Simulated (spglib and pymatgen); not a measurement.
```cif
data_As4Fe4Hf4
_chemical_formula_sum 'Hf4 Fe4 As4'
_space_group_name_H-M_alt 'Pnma'
_space_group_IT_number 62
_space_group_name_Hall '-P 2ac 2n'
_cell_length_a 6.36858
_cell_length_b 3.87814
_cell_length_c 7.24318
_cell_angle_alpha 90.000
_cell_angle_beta 90.000
_cell_angle_gamma 90.000
loop_
_atom_site_label
_atom_site_type_symbol
_atom_site_symmetry_multiplicity
_atom_site_Wyckoff_symbol
_atom_site_fract_x
_atom_site_fract_y
_atom_site_fract_z
_atom_site_occupancy
Hf1 Hf 4 c 0.48385 0.25000 0.18775 1
Fe1 Fe 4 c 0.14925 0.75000 0.06245 1
As1 As 4 c 0.22487 0.25000 0.88349 1
```

**Question.** How many optical modes are there at Γ, of which symmetry, and which show in IR and Raman spectra?

**Answer.** Point group mmm, 12 atoms in the primitive cell, 36 modes. Γ = 6Ag + 3B1g + 6B2g + 3B3g + 3Au + 6B1u + 3B2u + 6B3u. Acoustic: B1u + B2u + B3u. IR active: 5B1u + 2B2u + 5B3u. Raman active: 6Ag + 3B1g + 6B2g + 3B3g. Silent: 3Au. (Labels as in phonopy's character tables, standard setting.)

Structure: Materials Project mp-1212428, relaxed with DFT. By spglib and pymatgen, symprec 0.01 Å.
